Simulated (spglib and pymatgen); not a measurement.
Film: HfMnAl, Amm2 (No. 38), a = 8.4037 Å, b = 5.2541 Å, c = 9.0567 Å, α = β = γ = 90.00°.

Substrate: Si, Fd-3m, origin choice 1 (No. 227), a = b = c = 5.4437 Å, α = β = γ = 90.00°; face (111).

Q: How well do low-index faces of HfMnAl match Si (111)? Give a small common cell within about 3 % in length and 1 % in angle.

A: One answer among several that fit: lattice matching after Zur and McGill, cells up to 250 Å², about 3 % in length and 1 % in angle, strain as put on the film; geometry alone, chemistry at the interface ignored.

```tsv
film face	film meshes	substrate meshes	area (Å²)	side 1 (Å)	side 2 (Å)	angle (°)	strain 1 (%)	strain 2 (%)
(100)	4	7	89.8	10.18	10.18	60.0	-2.7	-2.7
(010)	none	–	–	–	–	–	–	–
(001)	5	18	231.0	10.18	23.10	79.1	+2.8	+2.0
(110)	2	14	179.6	10.18	17.64	90.0	+2.8	-2.6
```

Si: The structure is the DFT-relaxed one (GGA, GGA+U or r2SCAN) of Materials Project entry mp-149.

Structure: Materials Project mp-1224495, relaxed with DFT. By spglib and pymatgen, symprec 0.01 Å.
